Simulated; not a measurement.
# Mg on Au(100): change of the work function, part 4 of 5

Aim: the work function of Au(100) at several coverages of Mg (hollow site), and the dipole that each adsorbate carries.

Plane-wave DFT, r2SCAN, built-in PAW (the session's first sound run).

So far, work function, upper face (eV): step 2 (the clean slab) 5.06; step 3 (17 atoms, coverage 0.25 ML, cell 2x2) 3.22; step 4 (18 atoms, coverage 0.5 ML, cell 2x2) 2.88; step 5 (5 atoms, coverage 1 ML, cell 1x1) 4.08.

## 7. The slab at 0.25 ML, atoms frozen

This step: plane-wave DFT, r2SCAN, built-in PAW.

System of this step: Mg/Au(100). The cell holds 17 atoms: 16 Au and 1 Mg. Cell: a = 5.770 Å, b = 5.770 Å, c = 26.283 Å, α = 90.0°, β = 90.0°, γ = 90.0°. Vacuum lies along c.

To see where the charge goes, the covered slab, the bare substrate and the adsorbate layer are each run at the same frozen positions and on the same grid.

Input file input.yaml:

```yaml
crystal:
  lattice:
    - [5.7699913344, 0.0, 0.0]
    - [0.0, 5.7699913344, 0.0]
    - [0.0, 0.0, 26.2826106496]
  atoms:
    - { symbol: Au, position: [0.25, 0.25, 0.3424317363] }
    - { symbol: Au, position: [0.0, 0.0, 0.4200495965] }
    - { symbol: Au, position: [0.25, 0.25, 0.4995490459] }
    - { symbol: Au, position: [-0.0063347377, -0.0063347377, 0.5814485331] }
    - { symbol: Au, position: [0.25, 0.75, 0.3424317363] }
    - { symbol: Au, position: [0.0, 0.5, 0.4200495965] }
    - { symbol: Au, position: [0.25, 0.75, 0.4998266667] }
    - { symbol: Au, position: [-0.0063347377, 0.5063347377, 0.5814485331] }
    - { symbol: Au, position: [0.75, 0.25, 0.3424317363] }
    - { symbol: Au, position: [0.5, 0.0, 0.4200495965] }
    - { symbol: Au, position: [0.75, 0.25, 0.4998266667] }
    - { symbol: Au, position: [0.5063347377, -0.0063347377, 0.5814485331] }
    - { symbol: Au, position: [0.75, 0.75, 0.3424317363] }
    - { symbol: Au, position: [0.5, 0.5, 0.4200495965] }
    - { symbol: Au, position: [0.75, 0.75, 0.4996130265] }
    - { symbol: Au, position: [0.5063347377, 0.5063347377, 0.5814485331] }
    - { symbol: Mg, position: [0.25, 0.25, 0.6417114805] }
kpoints:
  mp_grid: { grid: [5, 5, 1] }
hamiltonian:
  xc: r2scan
scf:
  occupations: { method: fermi_dirac, width: 0.1 }
  convergence: { dr2_threshold: 1.0e-08 }
efield:
  axis: 3
  dipole_correction: true
  ramp_position: 0.97
  ramp_width: 0.06
output:
  write_potential: true
  write_density: true
  volumetric_format: npy
```

The run is started by

```
$ dft run input.yaml --threads 4 --pin off --max-ram 12288MiB --backend cpu --events-out ev --progress --plain --runs-dir out
```

Numbers of over 12 decimals in the logs are rounded to 6 here.

The program printed:

```text
[...]
Crystal: 17 atoms, lattice volume = 875.022 Å³
Basis set: ecut = 500 eV, 22275 PW (Γ), exchange–correlation on 180×180×768 points (64 copies of the dense FFT grid, shifted against one another)
Bands: 189, of which v1, the nominal top of the filled ones, is band 157 counted from 1 (156 counted from 0)
Symmetry: 8 space group operations
[...]
k-points: 6 of 25
[...]
SCF iter   1: F=—  HF=-212539.113653 eV  |F-HF|=—  |Δ(HF+E_count)|=         —  Δρ=8.42e-3  dr2=1.89e0  dr2_τ=6.56e-2  ethr=1.77e-3  p=0.254 e·Å  D=5.26e-2 V/Å  ΔV_dip=-1.38 eV  dr2_dipole=6.32e-1  V_vac-E_F(+/−)=3.42/4.80 eV  ⟨swp⟩=7.3  Hψ=4678  notcnv=0  defer=61
[...]
SCF iter  14: F=-212539.050295 eV  HF=-212539.050295 eV  |F-HF|=6.08e-9  |Δ(HF+E_count)|=   3.17e-9  Δρ=2.41e-7  dr2=5.90e-9  dr2_τ=6.24e-11  ethr=1.00e-12  p=0.340 e·Å  D=7.04e-2 V/Å  ΔV_dip=-1.85 eV  dr2_dipole=1.51e-10  V_vac-E_F(+/−)=3.22/5.07 eV  ⟨swp⟩=5.0  Hψ=3388  notcnv=0
SCF 1 converged in 14 iterations: F = -212539.050295 eV  dr2 = 5.90e-9
[...]
SCF converged after 14 iterations
[...]
Free energy (F): -212539.050295 eV
[...]
Internal energy: -212538.839936 eV  (E = F + TS)
E sigma→0 (E₀):  -212538.945116 eV
Entropy (-TS):   -0.210358 eV (-12.374 meV/atom)
Fermi energy:    3.757628 eV
Dipole field:    D = 0.070358 V/Å  (p = 0.340229 e·Å, saw-weighted, corrected)
Work function:   Φ+ = 3.2186 eV   Φ− = 5.0678 eV
[...]
--- Band table (eV; the first three rows and the last of 6) ---
  k-point 0: bands = [... 153 lower, 3.4536, 3.4536, 3.6030, 3.6085, 3.7480, 3.9564, 3.9564, 4.3968, ... 28 higher]
  k-point 1: bands = [... 153 lower, 2.7051, 3.4376, 3.7134, 3.7890, 4.0499, 4.3682, 4.7841, 5.0698, ... 28 higher]
  k-point 2: bands = [... 153 lower, 2.3532, 3.6068, 4.1346, 4.2167, 4.5566, 4.6498, 4.8761, 5.0724, ... 28 higher]
  k-point 5: bands = [... 153 lower, 1.8842, 1.9024, 2.5938, 2.6533, 3.4071, 3.4607, 4.2801, 4.6061, ... 28 higher]
```

Elapsed: 1.9 min, on 4 threads of Arm Neoverse V2, shared host; peak memory 5.2 GiB; 7.4 min of CPU time.

In the SCF lines HF is the Harris–Foulkes energy and dr2 the Hartree energy of the density residual, in eV; the loop may stop once dr2 is under the threshold and the program's other checks hold. Hψ counts applications of the Hamiltonian.

This step gave:

| Quantity | Value |
| --- | --- |
| energy at zero smearing | -212538.9451 eV |
| work function, upper face | 3.219 eV |
| work function, lower face | 5.068 eV |
| dipole along the normal | 0.3402 e·Å |
| step between the vacuum levels | -1.849 eV |

The work function of the upper face is 3.22 eV.

## 8. The substrate of the 0.25 ML cell alone

System of this step: Mg/Au(100), substrate alone, atoms held. The cell holds 16 atoms: 16 Au. Its edges and angles: a = 5.770 Å, b = 5.770 Å, c = 26.283 Å, α = 90.0°, β = 90.0°, γ = 90.0°. Vacuum lies along c.

The second part, atoms unmoved.

Changes to input.yaml since step 7:

```diff
@@ -22,3 +22,2 @@
     - { symbol: Au, position: [0.5063347377, 0.5063347377, 0.5814485331] }
-    - { symbol: Mg, position: [0.25, 0.25, 0.6417114805] }
 kpoints:
```

The program printed:

```text
[...]
Crystal: 16 atoms, lattice volume = 875.022 Å³
Basis set: ecut = 500 eV, 22275 PW (Γ), exchange–correlation on 180×180×768 points (64 copies of the dense FFT grid, shifted against one another)
Bands: 183, of which v1, the nominal top of the filled ones, is band 152 counted from 1 (151 counted from 0)
Symmetry: 8 space group operations
[...]
k-points: 6 of 25
[...]
SCF iter   1: F=—  HF=-210611.825940 eV  |F-HF|=—  |Δ(HF+E_count)|=         —  Δρ=8.44e-3  dr2=1.07e0  dr2_τ=5.73e-2  ethr=1.77e-3  p=-0.005 e·Å  D=-1.07e-3 V/Å  ΔV_dip=0.03 eV  dr2_dipole=1.86e-3  V_vac-E_F(+/−)=4.93/4.90 eV  ⟨swp⟩=7.5  Hψ=4534  notcnv=0  defer=49
[...]
SCF iter  12: F=-210611.740771 eV  HF=-210611.740771 eV  |F-HF|=1.09e-8  |Δ(HF+E_count)|=   2.10e-9  Δρ=2.51e-7  dr2=7.82e-9  dr2_τ=4.81e-11  ethr=1.00e-12  p=-0.011 e·Å  D=-2.29e-3 V/Å  ΔV_dip=0.06 eV  dr2_dipole=3.12e-9  V_vac-E_F(+/−)=5.11/5.05 eV  ⟨swp⟩=6.8  Hψ=3229  notcnv=0
SCF 1 converged in 12 iterations: F = -210611.740771 eV  dr2 = 7.82e-9
[...]
SCF converged after 12 iterations
[...]
Free energy (F): -210611.740771 eV
[...]
Internal energy: -210611.556766 eV  (E = F + TS)
E sigma→0 (E₀):  -210611.648769 eV
Entropy (-TS):   -0.184005 eV (-11.500 meV/atom)
Fermi energy:    2.856669 eV
Dipole field:    D = -0.002251 V/Å  (p = -0.010887 e·Å, saw-weighted, corrected)
Work function:   Φ+ = 5.1079 eV   Φ− = 5.0487 eV
[...]
--- Band table (eV; the first three rows and the last of 6) ---
  k-point 0: bands = [... 148 lower, 2.6794, 2.6879, 2.7184, 2.7184, 3.0421, 3.0421, 3.1428, 3.1602, ... 27 higher]
  k-point 1: bands = [... 148 lower, 1.2799, 2.7274, 2.9300, 2.9375, 3.0141, 3.5195, 3.5793, 4.7444, ... 27 higher]
  k-point 2: bands = [... 148 lower, 1.1189, 1.8854, 3.3833, 3.3872, 3.5916, 3.9751, 3.9784, 4.4982, ... 27 higher]
  k-point 5: bands = [... 148 lower, 0.7582, 1.2150, 1.2171, 1.9708, 2.0778, 2.8916, 2.8978, 3.7554, ... 27 higher]
```

The job ended after 99 s (4 threads; peak memory 5 GiB).

Numbers from this step:

- energy at zero smearing: -210611.6488 eV
- work function, upper face: 5.108 eV
- work function, lower face: 5.049 eV
- dipole along the normal: -0.01089 e·Å
- step between the vacuum levels: 0.05918 eV

The work function of the upper face is 5.11 eV.

## 9. The adsorbate layer of the 0.25 ML cell alone

System of this step: Mg/Au(100), adsorbate layer alone, atoms held. The cell holds 1 atom: 1 Mg. Its edges and angles: a = 5.770 Å, b = 5.770 Å, c = 26.283 Å, α = 90.0°, β = 90.0°, γ = 90.0°. Vacuum lies along c.

The third part; a free layer of atoms may carry a moment, so spin is on.

input.yaml, the sections that differ from step 8:

```yaml
crystal:
  lattice:
    - [5.7699913344, 0.0, 0.0]
    - [0.0, 5.7699913344, 0.0]
    - [0.0, 0.0, 26.2826106496]
  atoms:
    - { symbol: Mg, position: [0.25, 0.25, 0.6417114805], spin: 1.0 }
magnetization:
  spin_polarized: true
# kpoints, hamiltonian, scf, efield, output: as in step 8
```

The program printed:

```text
[...]
Crystal: 1 atoms, lattice volume = 875.022 Å³
Basis set: ecut = 500 eV, 22275 PW (Γ), exchange–correlation on 180×180×768 points (64 copies of the dense FFT grid, shifted against one another)
Bands: 10, of which v1, the nominal top of the filled ones, is band 5 counted from 1 (4 counted from 0)
Symmetry: 8 space group operations
k-points: 6 of 25
[...]
Starting moments: Σ|m| = 1 μB on 1 of 1 site
[...]
SCF iter   1: F=—  HF=-1924.228976 eV  |F-HF|=—  |Δ(HF+E_count)|=         —  Δρ=1.62e-2 (↑1.55e-2 ↓1.62e-2)  dr2=4.73e-3  dr2_τ=3.66e-3  dr2_m=2.02e0  M=0.000 μB ∫|m|=0.046 μB  β_m=0.30  ethr=4.55e-5  p=0.000 e·Å  D=4.74e-10 V/Å  ΔV_dip=-0.00 eV  dr2_dipole=1.91e-14  V_vac-E_F(+/−)=3.16/3.16 eV  ⟨swp⟩=1.9  Hψ=1302  notcnv=0
[...]
spin=Collinear: Resta preconditioning applied to the charge; magnetization (m = ρ↑ − ρ↓) channel mixes plain (no charge-response kernel on spin).
SCF iter   2: F=—  HF=-1924.449499 eV  |F-HF|=—  |Δ(HF+E_count)|=   2.21e-1  Δρ=1.14e-2 (↑1.10e-2 ↓1.14e-2)  dr2=2.48e-3  dr2_τ=5.06e-3  dr2_m=1.00e0  M=0.000 μB ∫|m|=0.045 μB  β_m=0.30  ethr=4.55e-5  p=0.000 e·Å  D=2.45e-8 V/Å  ΔV_dip=-0.00 eV  dr2_dipole=3.86e-12  V_vac-E_F(+/−)=3.24/3.24 eV  ⟨swp⟩=3.5  Hψ=429  notcnv=0  κ⁻¹=1.0e0(r=1)
[...]
SCF iter   6: F=—  HF=-1924.691624 eV  |F-HF|=—  |Δ(HF+E_count)|=   1.68e-2  Δρ=2.84e-3 (↑2.84e-3 ↓2.84e-3)  dr2=1.61e-6  dr2_τ=3.09e-4  dr2_m=6.48e-2  M=0.000 μB ∫|m|=0.017 μB  β_m=0.30  ethr=2.15e-8  p=-0.000 e·Å  D=-5.86e-6 V/Å  ΔV_dip=0.00 eV  dr2_dipole=5.96e-11  V_vac-E_F(+/−)=3.27/3.27 eV  ⟨swp⟩=4.0  Hψ=285  notcnv=0
[...]
spin-set hold released at iteration 6 (site moments contracting): the magnetisation degrees of freedom join the quasi-Newton model from the next iteration; the mixer history was flushed
SCF iter   7: F=—  HF=-1924.700255 eV  |F-HF|=—  |Δ(HF+E_count)|=   8.63e-3  Δρ=2.02e-3 (↑2.02e-3 ↓2.02e-3)  dr2=1.77e-6  dr2_τ=1.53e-4  dr2_m=3.28e-2  M=0.000 μB ∫|m|=0.013 μB  β_m=0.30  ethr=1.61e-8  p=-0.000 e·Å  D=-4.51e-6 V/Å  ΔV_dip=0.00 eV  dr2_dipole=2.11e-10  V_vac-E_F(+/−)=3.27/3.27 eV  ⟨swp⟩=3.1  Hψ=257  notcnv=0  κ⁻¹=1.0e0(r=1)
[...]
SCF iter  14: F=-1924.709387 eV  HF=-1924.709387 eV  |F-HF|=1.90e-9  |Δ(HF+E_count)|=   1.62e-8  Δρ=4.54e-8 (↑3.55e-8 ↓4.54e-8)  dr2=1.76e-11  dr2_τ=1.75e-13  dr2_m=7.85e-12  M=-0.000 μB ∫|m|=0.000 μB  ethr=3.15e-12  p=-0.000 e·Å  D=-1.64e-7 V/Å  ΔV_dip=0.00 eV  dr2_dipole=8.02e-13  V_vac-E_F(+/−)=3.25/3.25 eV  ⟨swp⟩=6.6  Hψ=522  notcnv=0
SCF 1 converged in 14 iterations: F = -1924.709387 eV  dr2 = 1.76e-11
[...]
WARN: the starting moments were not kept: the SCF closed with an absolute magnetisation of 1.1e-5 μB, where they sum to 1 μB in size (1 site). That is at most 0.1 of that sum. Measured as dr2_m measures the in/out step, that magnetisation stands 5.6e-12 eV from none, at or under the dr2_threshold of 1.0e-8 eV: it is no larger than a step whose dr2_m would equal this threshold. The system may hold no moment; this SCF  [...]
[...]
this state was not tested for a lower state beside it, because the mixer in use, unlike msr1, does not test its closes by its own steps (another_mixer; see scf.mixing.algorithm and scf.lower_state_search)
SCF converged after 14 iterations
Magnetization: -0.0000 μB (5.0000 up, 5.0000 down)
Absolute magnetization: 0.0000 μB (∫|ρ↑−ρ↓|, with the PAW one-centre terms)
[...]
Per-site moments (μB) at R_I (Å): [(3.212776079985494e-6, 2.38012142544)]
Free energy (F): -1924.709387 eV
[...]
Internal energy: -1924.709385 eV  (E = F + TS)
E sigma→0 (E₀):  -1924.709386 eV
Entropy (-TS):   -0.000002 eV (-0.002 meV/atom)
Fermi energy:    -2.969652 eV
Dipole field:    D = 0.000000 V/Å  (p = 0.000002 e·Å, saw-weighted, corrected)
Work function:   Φ+ = 3.2500 eV   Φ− = 3.2500 eV
[...]
--- Band table (eV; the first three rows and the last of 12) ---
[...]
```

Wall time 30 s (4 threads); peak memory 2.2 GiB; 1.9 min of CPU time.

Numbers from this step:

* dipole along the normal: 1.99e-6 e·Å

At this spacing and smearing the free layer keeps no moment.

## 10. Density difference at 0.25 ML

This step: plane-wave DFT, r2SCAN, built-in PAW; density difference on adsorption.

The densities of the parts are taken from that of the whole and averaged over planes; the first moment of what is left gives the step in the potential.

Numbers from this step:

```yaml
largest_charge_moved: 0.007623 e/Å²
potential_step_from_the_moved_charge: -1.910 eV
```

Planar mean, whole system less its parts. Table of electron density difference by z:

z (Å), electron density difference (e/Å³) and a bar from the least value:
```
        4     0.0000 ############
        5     0.0000 ############
        6     0.0000 ############
        7     0.0000 ############
        8     0.0001 ############
        9    -0.0001 ############
       10    -0.0002 ############
       11     0.0000 ############
       12     0.0002 ############
       13     0.0010 ##############
       14     0.0016 ###############
       15    -0.0032 #####
       16     0.0084 ##############################
       17     0.0022 #################
       18    -0.0056 
       19    -0.0012 ##########
       20    -0.0001 ############
       21     0.0000 ############
       22     0.0000 ############
```

Planar mean, whole system less its parts. The electrons moved below z by z:

```
z (Å)  electrons moved below z (e/Å²)
    4                         -1.5e-7
    5                         -1.3e-6
    6                         -9.1e-6
    7                         -4.3e-5
    8                         -2.3e-5
    9                          1.5e-5
   10                          2.1e-5
   11                         -3.7e-5
   12                          6.9e-5
   13                         -4.3e-5
   14                         0.00164
   15                        -0.00178
   16                         -8.8e-4
   17                         0.00758
   18                         0.00323
   19                          4.4e-4
   20                          3.6e-5
   21                          1.6e-6
   22                         -1.9e-7
```

[end of part 4 of 5]

[Logs are printed without paths, hosts, clocks, repeated set-up lines and the standing remarks that a program may print on its own settings, such as how far it seeks lower states.]

[Hosts, paths, dates, database ids (printed as entryN), source tags and the programs' standing remarks are cut or masked in the printed files.]

[Maps of the electrostatic potential energy from the program leave out the sawtooth potential of an applied field or a dipole correction, so their vacuum need not be flat; planar profiles and work functions include it.]
